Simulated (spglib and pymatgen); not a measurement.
## Ba₃B(BrO)₃: a form to analyse

Ba3B(BrO)3: triclinic, a = 9.4014 Å, b = 9.4463 Å, c = 13.1910 Å, α = 92.57°, β = 98.30°, γ = 116.18°.

Compute d for (-1 3 -1) and (102) and their interplanar angle.

d(-1 3 -1) = 3.081 Å, d(102) = 4.705 Å, angle between normals 94.5°; both lie in the zone [6 1 -3].

Compute d for (-1 3 -2) and (-2 -1 3) and their interplanar angle.

d(-1 3 -2) = 2.888 Å, d(-2 -1 3) = 2.832 Å, angle between normals 123.5°; both lie in the zone [111].

Give the spacings of the planes (2 -1 1) and (2 -1 3) and the angle between them.

d(2 -1 1) = 4.194 Å, d(2 -1 3) = 2.966 Å, angle between normals 24.2°; both lie in the zone [-1 -2 0].

Coordinates from mp-1200496 of the Materials Project (computed, not measured). Analysis: spglib and pymatgen, 0.01 Å.
